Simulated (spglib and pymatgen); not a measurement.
## Gd(SiRu)2: a form to analyse

The cell below is in an arbitrary setting: basis, origin, orientation and order of atoms are not standard.

```cif
data_Gd2Ru4Si4
_chemical_formula_sum 'Gd2 Ru4 Si4'
_space_group_name_H-M_alt 'P 1'
_space_group_IT_number 1
_cell_length_a 4.17619
_cell_length_b 4.17619
_cell_length_c 9.60717
_cell_angle_alpha 90.000
_cell_angle_beta 90.000
_cell_angle_gamma 90.000
loop_
_space_group_symop_operation_xyz
  'x, y, z'
loop_
_atom_site_label
_atom_site_type_symbol
_atom_site_fract_x
_atom_site_fract_y
_atom_site_fract_z
_atom_site_occupancy
Gd1 Gd 0.25688 0.15207 0.61337 1
Gd2 Gd 0.75688 0.65207 0.11337 1
Ru1 Ru 0.25688 0.65207 0.36337 1
Ru2 Ru 0.75688 0.15207 0.86337 1
Ru3 Ru 0.25688 0.65207 0.86337 1
Ru4 Ru 0.75688 0.15207 0.36337 1
Si1 Si 0.25688 0.15207 0.24687 1
Si2 Si 0.75688 0.65207 0.47987 1
Si3 Si 0.25688 0.15207 0.97987 1
Si4 Si 0.75688 0.65207 0.74687 1
```

Q: What is the symmetry of this crystal? Give space group, standard cell and sites.

A: Tetragonal, point group 4/mmm, Pearson symbol tI10; the primitive cell holds 5 atoms. Sites, in one of the equivalent choices of origin:

Space group I4/mmm (No. 139); a = b = 4.1762 Å, c = 9.6072 Å, α = β = γ = 90.00°

```json
[
 {"atom": "Gd", "site": "2a", "symmetry": "4/mmm", "x": "0.0000", "y": "0.0000", "z": "0.0000"},
 {"atom": "Si", "site": "4e", "symmetry": "4mm", "x": "0.0000", "y": "0.0000", "z": "0.3665"},
 {"atom": "Ru", "site": "4d", "symmetry": "-4m2", "x": "0.0000", "y": "0.5000", "z": "0.2500"}
]
```

The structure is the DFT-relaxed one (GGA, GGA+U or r2SCAN) of Materials Project entry mp-569302. (spglib and pymatgen; tolerance 0.01 Å.)
